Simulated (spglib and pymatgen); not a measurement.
# AsS: a form to analyse

Space group P2₁/c (No. 14); a = 7.343 Å, b = 10.262 Å, c = 13.211 Å, α = γ = 90.00°, β = 120.74°

```json
[
 {"atom": "As", "site": "4e", "symmetry": "1", "x": "0.6955", "y": "0.3450", "z": "0.0015"},
 {"atom": "As", "site": "4e", "symmetry": "1", "x": "0.1781", "y": "0.1497", "z": "0.1760"},
 {"atom": "As", "site": "4e", "symmetry": "1", "x": "0.2083", "y": "0.6215", "z": "0.2576"},
 {"atom": "As", "site": "4e", "symmetry": "1", "x": "0.8422", "y": "0.0162", "z": "0.0846"},
 {"atom": "S", "site": "4e", "symmetry": "1", "x": "0.0495", "y": "0.3401", "z": "0.0809"},
 {"atom": "S", "site": "4e", "symmetry": "1", "x": "0.1465", "y": "0.1607", "z": "0.3380"},
 {"atom": "S", "site": "4e", "symmetry": "1", "x": "0.6435", "y": "0.3109", "z": "0.1531"},
 {"atom": "S", "site": "4e", "symmetry": "1", "x": "0.3681", "y": "0.8630", "z": "0.0687"}
]
```

Task: Which reflections appear in the electron diffraction pattern down [010]?

Result: one of each Friedel pair, out to 0.55 1/Å (kinematic intensities, thin crystal, no double diffraction; above 0.5 % of the strongest):

```
hkl     g (1/Å)  d (Å)  I (%)
------  -------  -----  -----
100       0.158  6.311     27
1 0 -2    0.166  6.019     30
002       0.176  5.678    0.6
2 0 -2    0.273  3.666    1.5
1 0 -4    0.304  3.294    3.5
200       0.317  3.155     79
2 0 -4    0.332  3.010    100
004       0.352  2.839    0.7
3 0 -2    0.414  2.415     49
3 0 -4    0.423  2.364     29
202       0.434  2.303    8.3
104       0.454  2.202    4.1
2 0 -6    0.457  2.190     12
300       0.475  2.104    4.7
3 0 -6    0.498  2.006    9.4
4 0 -4    0.546  1.833     77
```

Coordinates from mp-542604 of the Materials Project (computed, not measured). (spglib and pymatgen; tolerance 0.01 Å.)
